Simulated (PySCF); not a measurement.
Gas-phase reaction: 4 HCl + 3 GaNH2 = 2 GaCl2NH2 + GaH3.NH3

Energies from PySCF, thermal terms from the rigid-rotor harmonic-oscillator model, ideal gas at 1 bar. † marks an energy on the PBE0/def2-TZVP geometry and frequencies; other levels use their own. 6-31G* has spherical d functions here. All species are closed-shell singlets. B3LYP is the form with VWN-RPA correlation. Ga: all electrons, no relativistic terms. Adducts (GaH3.NH3) have no counterpoise correction, and HF, PBE, BLYP, B3LYP and PBE0 lack dispersion. GaNH2, GaCl2NH2, GaH3.NH3: computed as isolated molecules; such fragments, hydroxides, amides, oligomers or adducts are transient or little studied in the gas. Warning, point group unlike the PBE0 one: GaCl2NH2 (B3LYP/6-31G*, PBE/def2-SVP).

M06-2X/def2-TZVP† gives ΔH°(298 K) = -643 kJ.

**Question.** What do B3LYP/6-31G*, PBE/def2-SVP, HF/6-31G* give?

**Answer.** B3LYP/6-31G*: -555 kJ; PBE/def2-SVP: -604 kJ; HF/6-31G*: -658 kJ. For scale, ΔH°(298 K) is -643 kJ at this level, -599 kJ at ωB97M-V/def2-TZVP†, and runs from -698 to -450 kJ over the 20 levels computed.
